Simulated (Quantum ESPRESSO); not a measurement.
Worked example: self-consistent single point of the (001) slab of TaN (cut from a parent of space group no. 225; 8 atoms in the cell) in Quantum ESPRESSO.

Method of the run: PBE, SSSP 1.1.2 efficiency (PBE) pseudopotentials (plane waves; Quantum ESPRESSO).

The change in words: vacuum of 4 angstrom (first run: 14 Å). Reference geometry:
```
CELL_PARAMETERS angstrom
      3.14886     0.00000     0.00000
     -3.14886     3.14886     0.00000
      0.00000     0.00000    20.63390
ATOMIC_POSITIONS crystal
  N  0.00000 0.00000 0.44642
  N  0.00000 0.50000 0.33925
  N  0.00000 0.00000 0.66075
  N  0.00000 0.50000 0.55358
  Ta 0.00000 0.50000 0.44642
  Ta 0.00000 0.00000 0.33925
  Ta 0.00000 0.50000 0.66075
  Ta 0.00000 0.00000 0.55358
```

Reference input (self-consistent single point, DFT, PBE, plane waves, SSSP 1.1.2 efficiency (PBE) pseudopotentials): ecutwfc = 45 Ry; ecutrho = 360 Ry; occupations = smearing; smearing = marzari-vanderbilt; degauss = 0.0073499 Ry; potentials = {N: N.pbe-n-radius_5.UPF, Ta: Ta_pbe_v1.uspp.F.UPF}; K_POINTS = automatic 9 9 1 0 0 0; conv_thr = 1e-09 Ry; mixing_beta = 0.4. This run's input differs from it in these lines:

```diff
@@ -26,10 +26,10 @@
 ATOMIC_POSITIONS {crystal}
-N     0.0000000000    0.0000000000    0.4464160000
-N     0.0000000000    0.5000000000    0.3392480000
-N     0.0000000000    0.0000000000    0.6607520000
-N     0.0000000000    0.5000000000    0.5535840000
-Ta    0.0000000000    0.5000000000    0.4464160000
-Ta    0.0000000000    0.0000000000    0.3392480000
-Ta    0.0000000000    0.5000000000    0.6607520000
-Ta    0.0000000000    0.0000000000    0.5535840000
+N     0.0000000000    0.0000000000    0.3960260000
+N     0.0000000000    0.5000000000    0.1880780000
+N     0.0000000000    0.0000000000    0.8119220000
+N     0.0000000000    0.5000000000    0.6039740000
+Ta    0.0000000000    0.5000000000    0.3960260000
+Ta    0.0000000000    0.0000000000    0.1880780000
+Ta    0.0000000000    0.5000000000    0.8119220000
+Ta    0.0000000000    0.0000000000    0.6039740000
 K_POINTS {automatic}
@@ -39,3 +39,3 @@
   -3.1488640000     3.1488640000     0.0000000000
-   0.0000000000     0.0000000000    20.6339000000
+   0.0000000000     0.0000000000    10.6338810000
```

Output (repeated stretches shortened):

```
     Self-consistent Calculation

     iteration #  1     ecut=    45.00 Ry     beta= 0.40

     negative rho (up, down):  3.834E-01 0.000E+00

     total energy              =    -647.72014602 Ry
     estimated scf accuracy    <       2.74826796 Ry

     iteration #  2     ecut=    45.00 Ry     beta= 0.40

     negative rho (up, down):  3.851E-01 0.000E+00

     total energy              =    -647.07968243 Ry
     estimated scf accuracy    <      11.99694013 Ry

     iteration #  3     ecut=    45.00 Ry     beta= 0.40

     negative rho (up, down):  3.881E-01 0.000E+00

     total energy              =    -648.15301154 Ry
     estimated scf accuracy    <       8.69171974 Ry

   [... 12 blocks of this kind left out ...]

     iteration # 16     ecut=    45.00 Ry     beta= 0.40

     negative rho (up, down):  3.970E-01 0.000E+00

     total energy              =    -648.66804807 Ry
     estimated scf accuracy    <       0.00000001 Ry

     iteration # 17     ecut=    45.00 Ry     beta= 0.40

     negative rho (up, down):  3.970E-01 0.000E+00
     End of self-consistent calculation

     the Fermi energy is    16.7763 ev

!    total energy              =    -648.66804807 Ry
     estimated scf accuracy    <          4.8E-10 Ry
     smearing contrib. (-TS)   =      -0.00047772 Ry
     internal energy E=F+TS    =    -648.66757035 Ry

     convergence has been achieved in  17 iterations

     negative rho (up, down):  3.970E-01 0.000E+00

     Forces acting on atoms (cartesian axes, Ry/au):

     atom    1 type  1   force =     0.00000000    0.00000000   -0.03806711
     atom    2 type  1   force =     0.00000000    0.00000000   -0.01827510
     atom    3 type  1   force =     0.00000000    0.00000000    0.01827510
     atom    4 type  1   force =     0.00000000    0.00000000    0.03806711
     atom    5 type  2   force =     0.00000000    0.00000000   -0.03252949
   [... lines left out ...]
     Total force =     0.104719     Total SCF correction =     0.000045
   [... lines left out ...]

     negative rho (up, down):  3.970E-01 0.000E+00
          total   stress  (Ry/bohr**3)                   (kbar)     P=     -146.44
  -0.00136908   0.00000000   0.00000000         -201.40        0.00        0.00
   0.00000000  -0.00136908   0.00000000            0.00     -201.40        0.00
   0.00000000   0.00000000  -0.00024836            0.00        0.00      -36.54

   JOB DONE.
```

The run converged in 17 iterations. Against the reference run the free energy drops by 55.1 meV/atom and the largest force goes from 2.230 to 1.322 eV/Å.

The starting cell comes from a database of computed structures (which also holds hypothetical and non-ambient phases and stackings), without a prior relaxation at this level. The slab is cut from that crystal, and its faces are unrelaxed. Its lattice was rescaled in the plane by a random factor within 2.5 % of one. Spin polarisation is off. Forces in this geometry exceed 1 eV/Å.

Cost on one core of a shared machine: roughly 2 min.
